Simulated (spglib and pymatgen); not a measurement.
## La$_{5}$P$_{12}$Ir$_{19}$: a form to analyse

Space group P-62m (No. 189); a = b = 12.8502 Å, c = 4.0463 Å, α = β = 90.00°, γ = 120.00°

```
atom  site  symmetry       x       y       z
----  ----  --------  ------  ------  ------
La      3g       m2m  0.1863  0.1863  0.5000
La      2c      -6..  0.3333  0.6667  0.0000
P       3f       m2m  0.0000  0.1819  0.0000
P       6k       m..  0.1706  0.4811  0.5000
P       3f       m2m  0.0000  0.6371  0.0000
Ir      3g       m2m  0.7132  0.7132  0.5000
Ir      6j       m..  0.1806  0.3793  0.0000
Ir      6k       m..  0.1288  0.6375  0.5000
Ir      1a      -62m  0.0000  0.0000  0.0000
Ir      3f       m2m  0.0000  0.4599  0.0000
```

Q: List the spots of the zero-order Laue zone for the beam along [011].

A: one of each Friedel pair, out to 0.56 1/Å (kinematic intensities, thin crystal, no double diffraction; above 0.5 % of the strongest):

| hkl | g (1/Å) | d (Å) | I (%) |
|---|---|---|---|
| 2 -1 1 | 0.292 | 3.424 | 1.9 |
| 1 1 -1 | 0.292 | 3.424 | 1.9 |
| 3 -1 1 | 0.343 | 2.916 | 3.5 |
| 2 1 -1 | 0.343 | 2.916 | 3.5 |
| 400 | 0.359 | 2.782 | 2.6 |
| 4 -1 1 | 0.407 | 2.454 | 21 |
| 3 1 -1 | 0.407 | 2.454 | 21 |
| 500 | 0.449 | 2.226 | 20 |
| 5 -1 1 | 0.480 | 2.082 | 12 |
| 4 1 -1 | 0.480 | 2.082 | 12 |
| 1 -2 2 | 0.518 | 1.930 | 1.0 |
| 600 | 0.539 | 1.855 | 100 |
| 3 -2 2 | 0.548 | 1.823 | 0.7 |
| 1 2 -2 | 0.548 | 1.823 | 0.7 |
| 6 -1 1 | 0.558 | 1.792 | 2.8 |
| 5 1 -1 | 0.558 | 1.792 | 2.8 |

Structure: Materials Project mp-1204383, relaxed with DFT. (spglib and pymatgen; tolerance 0.01 Å.)
